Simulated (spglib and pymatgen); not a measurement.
Simulated powder pattern, Fe Kα, λ = 1.93735 Å (kinematic, ideal powder, no thermal factors, no anomalous dispersion; the 14 strongest lines at most, above 1 %, up to 2θ = 90°):

```csv
2θ (°),I/Imax (%)
22.33,13
26.18,100
35.44,73
39.19,56
41.24,11
47.74,12
53.86,23
58.20,9.0
61.05,10
63.42,18
68.60,23
70.48,12
71.03,9.9
84.26,11
```

**Question.** To which candidate does the pattern belong?
(A) CsEr(MoO4)2, P-3m1 (No. 164), a = b = 6.0497 Å, c = 8.2339 Å, α = β = 90.00°, γ = 120.00°
(B) CsCrO3F, Cc (No. 9), a = 8.3302 Å, b = 8.3291 Å, c = 8.5540 Å, α = γ = 90.00°, β = 118.06°
(C) CsAl(MoO4)2, P-3m1 (No. 164), a = b = 5.6503 Å, c = 8.2648 Å, α = β = 90.00°, γ = 120.00°
(D) CsCr(MoO4)2, P-3m1 (No. 164), a = b = 5.7764 Å, c = 8.2518 Å, α = β = 90.00°, γ = 120.00°

**Answer.** D, CsCr(MoO4)2, P-3m1 (No. 164), a = b = 5.7764 Å, c = 8.2518 Å, α = β = 90.00°, γ = 120.00°

Other candidates: CsCrO3F, DFT-relaxed, Materials Project mp-1225991; CsAl(MoO4)2, DFT-relaxed, Materials Project mp-505784; CsEr(MoO4)2, DFT-relaxed, Materials Project mp-1213682.

Structure: Materials Project mp-1213686, relaxed with DFT. (spglib and pymatgen; tolerance 0.01 Å.)
